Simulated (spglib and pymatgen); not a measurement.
HfAu3 in Pmmn

Space group Pmmn, origin choice 1 (No. 59); a = 4.8352 Å, b = 6.0295 Å, c = 4.9121 Å, α = 90.00°, β = 90.00°, γ = 90.00°

```json
[
 {"atom": "Hf", "site": "2a", "symmetry": "mm2", "x": "0.0000", "y": "0.0000", "z": "0.3403"},
 {"atom": "Au", "site": "4e", "symmetry": "m..", "x": "0.5000", "y": "0.2481", "z": "0.1632"},
 {"atom": "Au", "site": "2b", "symmetry": "mm2", "x": "0.0000", "y": "0.5000", "z": "0.3459"}
]
```

### Question
How many optical modes are there at Γ, of which symmetry, and which show in IR and Raman spectra?

### Answer
Point group mmm, 8 atoms in the primitive cell, 24 modes. Γ = 4Ag + B1g + 3B2g + 4B3g + Au + 4B1u + 4B2u + 3B3u. Acoustic: B1u + B2u + B3u. IR active: 3B1u + 3B2u + 2B3u. Raman active: 4Ag + B1g + 3B2g + 4B3g. Silent: Au. (Labels as in phonopy's character tables, standard setting.)

### Question
State what symmetry allows for the dielectric, piezoelectric and elastic tensors.

### Answer
| Quantity | Value |
|---|---|
| Point group | mmm |
| Centre of inversion | yes |
| Chiral (Sohncke) group | no |
| Spontaneous polarisation | forbidden |
| Dielectric tensor | 3 independent; non-zero ε11, ε22, ε33 |
| Piezoelectric tensor | all zero |
| Elastic tensor | 9 independent; non-zero C11, C12, C13, C22, C23, C33, C44, C55, C66 |

(Cartesian frame: a along x, b in the xy plane; Voigt indices.)

Structure: Materials Project mp-1079296, relaxed with DFT. By spglib and pymatgen, symprec 0.01 Å.
